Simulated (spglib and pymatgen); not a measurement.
## YZrSb structure problem

Space group I4/mmm (No. 139); a = 4.278 Å, b = 4.278 Å, c = 16.646 Å, α = 90.00°, β = 90.00°, γ = 90.00°

| atom | site | symmetry | x | y | z |
|---|---|---|---|---|---|
| Y | 4e | 4mm | 0.0000 | 0.0000 | 0.3236 |
| Zr | 4c | mmm. | 0.0000 | 0.5000 | 0.0000 |
| Sb | 4e | 4mm | 0.0000 | 0.0000 | 0.1329 |

**Question.** Which reflections appear in the electron diffraction pattern down [100]?

**Answer.** one of each Friedel pair, out to 0.53 1/Å (kinematic intensities, thin crystal, no double diffraction; above 0.5 % of the strongest):

```
hkl     g (1/Å)  d (Å)  I (%)
------  -------  -----  -----
002       0.120  8.323    4.9
004       0.240  4.162    3.2
011       0.241  4.143    2.3
0 1 -1    0.241  4.143    2.3
006       0.360  2.774     83
015       0.381  2.627     25
0 1 -5    0.381  2.627     25
020       0.468  2.139    100
008       0.481  2.081     15
017       0.481  2.079    9.1
0 1 -7    0.481  2.079    9.1
022       0.483  2.072    0.9
0 2 -2    0.483  2.072    0.9
024       0.526  1.902    1.5
0 2 -4    0.526  1.902    1.5
```

Structure: Materials Project mp-31438, relaxed with DFT. By spglib and pymatgen, symprec 0.01 Å.
